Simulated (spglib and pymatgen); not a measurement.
Total pair distribution g(r) of the ideal crystal, all pairs weighted alike, broadened by a Gaussian of σ = 0.08 Å:

```
r (Å)  g(r)
-----  ----
1.6    0.00
1.7    0.01
1.8    0.10
1.9    0.28
2.0    0.20
2.1    0.51
2.2    1.52
2.3    2.29
2.4    2.69
2.5    1.51
2.6    1.39
2.7    2.68
2.8    2.06
2.9    0.87
3.0    0.44
3.1    1.01
3.2    1.16
3.3    0.36
3.4    0.04
3.5    0.08
3.6    0.32
3.7    0.64
3.8    0.71
3.9    1.26
4.0    1.63
4.1    1.33
4.2    1.00
4.3    0.79
4.4    1.11
4.5    1.26
4.6    0.77
4.7    0.55
4.8    0.73
4.9    1.48
5.0    2.04
5.1    1.76
5.2    1.30
5.3    1.08
5.4    0.73
5.5    0.71
5.6    0.82
5.7    0.61
5.8    0.37
5.9    0.68
6.0    0.84
```

Q: Which structure gives this pair distribution?
(A) TaBRu, Pmma (No. 51), a = 10.8224 Å, b = 3.1479 Å, c = 6.3143 Å, α = β = γ = 90.00°
(B) Ta3B2Ru5, P4/mbm (No. 127), a = b = 9.4065 Å, c = 2.9971 Å, α = β = γ = 90.00°
(C) Ta5Ge3B, P6₃/mcm (No. 193), a = b = 7.6865 Å, c = 5.3397 Å, α = β = 90.00°, γ = 120.00°

A: A, TaBRu, Pmma (No. 51), a = 10.8224 Å, b = 3.1479 Å, c = 6.3143 Å, α = β = γ = 90.00°

Other candidates: Ta5Ge3B, DFT-relaxed, Materials Project mp-1189895; Ta3B2Ru5, DFT-relaxed, Materials Project mp-1188194.

Structure: Materials Project mp-1205358, relaxed with DFT. By spglib and pymatgen, symprec 0.01 Å.
